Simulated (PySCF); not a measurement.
Gas-phase reaction: 4 Ge(CH₃)₄ ⇌ 4 CH₃GeH₃ + 3 C₄H₈ (isobutene)

Energies from PySCF, thermal terms from the rigid-rotor harmonic-oscillator model, ideal gas at 1 bar. † marks an energy on the PBE0/def2-TZVP geometry and frequencies; other levels use their own. 6-31G* has spherical d functions here. All species are closed-shell singlets. B3LYP is the form with VWN-RPA correlation. Ge: all electrons, no relativistic terms. The harmonic model lacks anharmonicity and excited electronic states, which grow with temperature; levels with a mode under 35 cm⁻¹ are left out. Internal rotation in Ge(CH₃)₄, CH₃GeH₃, C₄H₈ (isobutene) is treated as a harmonic vibration of one conformer, which makes the entropy rough.

ΔH° and ΔS° at 298 K: B3LYP/6-31G* 421 kJ, 429 J/K; BLYP/def2-TZVP† 410 kJ, 435 J/K; PBE0/def2-SVP† 498 kJ, 435 J/K.

Problem. With the heat capacities included, give log10 K (1 bar) at 600, 800, 1000, 1600, 2000 K from B3LYP/6-31G*, BLYP/def2-TZVP†, PBE0/def2-SVP†.

Solution. 
| T (K) | B3LYP/6-31G* | BLYP/def2-TZVP† | PBE0/def2-SVP† |
|---|---|---|---|
| 600 | -14.9 | -13.6 | -21.3 |
| 800 | -6.2 | -5.2 | -11.0 |
| 1000 | -1.1 | -0.2 | -4.9 |
| 1600 | 6.5 | 7.0 | 4.1 |
| 2000 | 8.9 | 9.3 | 7.0 |
